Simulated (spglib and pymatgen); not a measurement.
Space group I4/mcm (No. 140); a = b = 6.3045 Å, c = 5.4505 Å, α = β = γ = 90.00°

| atom | site | symmetry | x | y | z |
|---|---|---|---|---|---|
| Co | 4a | 422 | 0.0000 | 0.0000 | 0.2500 |
| Sn | 8h | m.2m | 0.3334 | 0.1666 | 0.0000 |

Question: Describe the stacking of atomic layers parallel to (001) and the surface mesh of an ideal cut.

Answer: Surface mesh 6.304 Å × 6.304 Å, angle 90.0°, area 39.75 Å². The stacking repeats (up to a lateral shift) every 2.725 Å. Layers (atoms within 0.1 Å grouped), per mesh:

```json
[
 {"layer": "1", "height (Å)": "0.00", "atoms": "Co2", "gap to next (Å)": "1.36"},
 {"layer": "2", "height (Å)": "1.36", "atoms": "Sn4", "gap to next (Å)": "1.36"}
]
```

The structure is the DFT-relaxed one (GGA, GGA+U or r2SCAN) of Materials Project entry mp-20155. Analysis: spglib and pymatgen, 0.01 Å.
